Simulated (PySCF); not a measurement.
Gas-phase reaction: 2 ZrCl3OH + H2 + 2 O → 2 ZrCl2(OH)2 + 2 Cl

Energies from PySCF (xtb for GFN2), thermal terms from the rigid-rotor harmonic-oscillator model, ideal gas at 1 bar. † marks an energy on the PBE0/def2-TZVP geometry and frequencies; other levels use their own. MP2 freezes the core. Open shells (unrestricted): O (multiplicity 3, electronic degeneracy 9), Cl (multiplicity 2, electronic degeneracy 6); the rest are closed-shell singlets. GFN2 has no spin-polarisation term. Spin-orbit splitting is ignored; it lowers the true energy and changes the entropy of O, Cl. Zr: scalar-relativistic def2 core potential, no spin-orbit coupling. ZrCl3OH, ZrCl2(OH)2: computed as isolated molecules; such fragments, hydroxides, amides, oligomers or adducts are transient or little studied in the gas. MP2 isn't extrapolated to the basis-set limit; its ΔH°(298 K) is -515.4 kJ in def2-SVP and -527.2 kJ in def2-TZVPP. The harmonic model lacks anharmonicity and excited electronic states, which grow with temperature; levels with a mode under 35 cm⁻¹ are left out. Soft modes under 120 cm⁻¹ make the harmonic entropy rough for ZrCl3OH, ZrCl2(OH)2.

ΔH° and ΔS° at 298 K: GFN2-xTB -1111 kJ, -76 J/K; HF/def2-TZVP† -220 kJ, -101 J/K; M06-2X/def2-TZVP† -498 kJ, -101 J/K; MP2/def2-TZVPP† -527 kJ, -101 J/K; PBE0/def2-QZVP† -495 kJ, -101 J/K; PBE0/def2-TZVP -483 kJ, -101 J/K.

With the heat capacities included, give log10 K (1 bar) at 1200, 1400, 1800, 2000, 2500 K from GFN2-xTB, HF/def2-TZVP†, M06-2X/def2-TZVP†, MP2/def2-TZVPP†, PBE0/def2-QZVP†, PBE0/def2-TZVP.


```json
[
 {"T (K)": "1200", "GFN2-xTB": "44.5", "HF/def2-TZVP†": "4.3", "M06-2X/def2-TZVP†": "16.4", "MP2/def2-TZVPP†": "17.7", "PBE0/def2-QZVP†": "16.2", "PBE0/def2-TZVP": "15.8"},
 {"T (K)": "1400", "GFN2-xTB": "37.6", "HF/def2-TZVP†": "2.9", "M06-2X/def2-TZVP†": "13.3", "MP2/def2-TZVPP†": "14.4", "PBE0/def2-QZVP†": "13.2", "PBE0/def2-TZVP": "12.8"},
 {"T (K)": "1800", "GFN2-xTB": "28.4", "HF/def2-TZVP†": "1.1", "M06-2X/def2-TZVP†": "9.2", "MP2/def2-TZVPP†": "10.1", "PBE0/def2-QZVP†": "9.1", "PBE0/def2-TZVP": "8.8"},
 {"T (K)": "2000", "GFN2-xTB": "25.2", "HF/def2-TZVP†": "0.5", "M06-2X/def2-TZVP†": "7.8", "MP2/def2-TZVPP†": "8.5", "PBE0/def2-QZVP†": "7.7", "PBE0/def2-TZVP": "7.4"},
 {"T (K)": "2500", "GFN2-xTB": "19.5", "HF/def2-TZVP†": "-0.6", "M06-2X/def2-TZVP†": "5.2", "MP2/def2-TZVPP†": "5.8", "PBE0/def2-QZVP†": "5.2", "PBE0/def2-TZVP": "4.9"}
]
```
